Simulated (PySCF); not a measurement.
C3H3BO3, SMILES C=C1OB(O)C1=O. Geometry: PBE-D3(BJ)/def2-SVP. This is a generated structure with no PubChem entry under its InChIKey; it may be hypothetical. The values are those of a single conformer.

Computed equilibrium geometry at PBE-D3(BJ)/def2-SVP (PySCF confirms it by a frequency run) as Cartesian coordinates in Å, and its point group (one conformer of several):
point group Cs.
```xyz
10

C     -0.7144    -2.2612     0.0000
C     -0.3827    -0.9626     0.0000
O     -1.2519     0.1560     0.0000
B     -0.2067     1.0939     0.0000
O     -0.3770     2.4276     0.0000
C      0.8861    -0.1334     0.0000
O      2.0657    -0.4131     0.0000
H      0.0980    -3.0015     0.0000
H     -1.7603    -2.6002     0.0000
H      0.4678     2.9117     0.0000
```
